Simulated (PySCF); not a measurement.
Gas-phase reaction: 2 C2F5 = 4 CF + 3 F2

Method: PySCF energies plus ideal-gas RRHO corrections (1 bar). † marks an energy on the PBE0/def2-TZVP geometry and frequencies; other levels use their own. CCSD(T) freezes the core. 6-31G* has spherical d functions here. Open shells (unrestricted): C2F5 (multiplicity 2), CF (multiplicity 2); the rest are closed-shell singlets. Spin-orbit splitting is ignored; it lowers the true energy and changes the entropy of CF. C2F5: computed as isolated molecules; such fragments, hydroxides, amides, oligomers or adducts are transient or little studied in the gas. CCSD(T) isn't extrapolated to the basis-set limit.

BLYP/def2-TZVP† gives ΔH°(298 K) = 2593 kJ.

Question: What do CCSD(T)/def2-SVP†, HF/6-31G*, PBE0/def2-QZVP† give?

Answer: CCSD(T)/def2-SVP†: 2782 kJ; HF/6-31G*: 2698 kJ; PBE0/def2-QZVP†: 2867 kJ. For scale, ΔH°(298 K) is 2593 kJ at this level, 2799 kJ at ωB97M-V/def2-TZVP†, and runs from 2593 to 3179 kJ over the 18 levels computed.
